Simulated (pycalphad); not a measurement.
CALPHAD calculation (pycalphad, COST 507 light-alloy database (1999)), 1 atm. The database dates from 1999; later assessments differ in places, in temperatures and in the compounds included. Amounts are mole fractions of atoms.

Task: Give the equilibrium state of Al-13.51Mg-1.775Cu (wt.%) at 450 K.

Result: FCC_A1, fraction 0.673, with 2.8 Mg, <0.01 Cu wt.%; TAU, fraction 0.181, with 35.1 Mg, 9.6 Cu wt.%; ALMG_BETA, fraction 0.146, with 36.4 Mg, no Cu wt.%.

Task: Give the equilibrium state of Al-13.51Mg-1.775Cu (wt.%) at 825 K.

Result: 
```
T = 825.00 K, P = 101325 Pa, N = 1 mol of atoms
G = -35010 J/mol, H = 19856 J/mol, S = 66.51 J/(mol K)  (SER reference)
chemical potentials (J/mol): Al -32015, Mg -48742, Cu -98402
phase             fraction      x(Al)      x(Mg)      x(Cu)
LIQUID              0.6031     0.7866     0.2018     0.0116
FCC_A1              0.3969     0.9292     0.0695     0.0012
```

Database names, with the compositions (at.%) that they take in these runs: TAU: Al 54-57 Mg 40 Cu 4-6; ALMG_BETA: Al 61 Mg 39. FCC_A1 is fcc. An entry "none" or "no" means that the model of the phase leaves that element out.
